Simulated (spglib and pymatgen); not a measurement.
```cif
data_Ir2Rh6
_chemical_formula_sum 'Ir2 Rh6'
_space_group_name_H-M_alt 'I4/mmm'
_space_group_IT_number 139
_space_group_name_Hall '-I 4 2'
_cell_length_a 3.81356
_cell_length_b 3.81356
_cell_length_c 7.63897
_cell_angle_alpha 90.000
_cell_angle_beta 90.000
_cell_angle_gamma 90.000
loop_
_atom_site_label
_atom_site_type_symbol
_atom_site_symmetry_multiplicity
_atom_site_Wyckoff_symbol
_atom_site_fract_x
_atom_site_fract_y
_atom_site_fract_z
_atom_site_occupancy
Ir1 Ir 2 a 0.00000 0.00000 0.00000 1
Rh1 Rh 4 d 0.00000 0.50000 0.25000 1
Rh2 Rh 2 b 0.00000 0.00000 0.50000 1
```

Q: Decompose the zone-centre vibrations into irreducible representations and say which are IR or Raman active.

A: Point group 4/mmm, 4 atoms in the primitive cell, 12 modes. Γ = B1g + Eg + 3A2u + 3Eu. Acoustic: A2u + Eu. IR active: 2A2u + 2Eu. Raman active: B1g + Eg. Silent: none. (Labels as in phonopy's character tables, standard setting.)

The structure is the DFT-relaxed one (GGA, GGA+U or r2SCAN) of Materials Project entry mp-1184794. Worked out with spglib and pymatgen to 0.01 Å.
